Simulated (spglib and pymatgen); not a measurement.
## BaYb2CuO5: a form to analyse

Space group Pnma (No. 62); a = 12.1315 Å, b = 5.6483 Å, c = 7.0706 Å, α = 90.00°, β = 90.00°, γ = 90.00°

```tsv
atom	site	symmetry	x	y	z
Ba	4c	.m.	0.1021	0.7500	0.0674
Yb	4c	.m.	0.0754	0.2500	0.3935
Yb	4c	.m.	0.2949	0.2500	0.1125
Cu	4c	.m.	0.1583	0.2500	0.7865
O	4c	.m.	0.1027	0.2500	0.0638
O	8d	1	0.2346	0.5148	0.3447
O	8d	1	0.0647	0.0203	0.6779
```

Primitive lattice vectors (Å):
```
12.1315   0.0000   0.0000
 0.0000   5.6483   0.0000
 0.0000   0.0000   7.0706
```

**Question.** Give the reciprocal lattice vectors (with 2π) and the volume of the Brillouin zone.

**Answer.** rows in 1/Å:
```
0.5179  0.0000  0.0000
0.0000  1.1124  0.0000
0.0000  0.0000  0.8886
```

Zone volume 0.5120 Å⁻³.

**Question.** How many irreducible k-points remain of a Γ-centred 4×6×6 mesh, with time reversal?

**Answer.** 48 of 144.

The structure is the DFT-relaxed one (GGA, GGA+U or r2SCAN) of Materials Project entry mp-6323. (spglib and pymatgen; tolerance 0.01 Å.)
